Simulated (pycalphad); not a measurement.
**Phase fractions of Sn-28.6Al (wt.%)**

Source of the numbers: pycalphad with the COST 507 light-alloy database (1999); pressure 1 atm. These are 1990s assessments: newer ones move some temperatures and phases. Amounts are mole fractions of atoms.

| T (°C) | liquid | fcc | bct (Sn) |
|---|---|---|---|
| 607 | 1.000 | - | - |
| 527 | … | … | - |
| 447 | 0.437 | 0.563 | - |
| 367 | … | … | - |
| 287 | 0.377 | 0.623 | - |
| 207 | - | 0.635 | 0.365 |
| 127 | - | 0.637 | 0.363 |

Q: Fill in the missing entries.

A: 
- 527, liquid: 0.540
- 527, fcc: 0.460
- 367, liquid: 0.396
- 367, fcc: 0.604
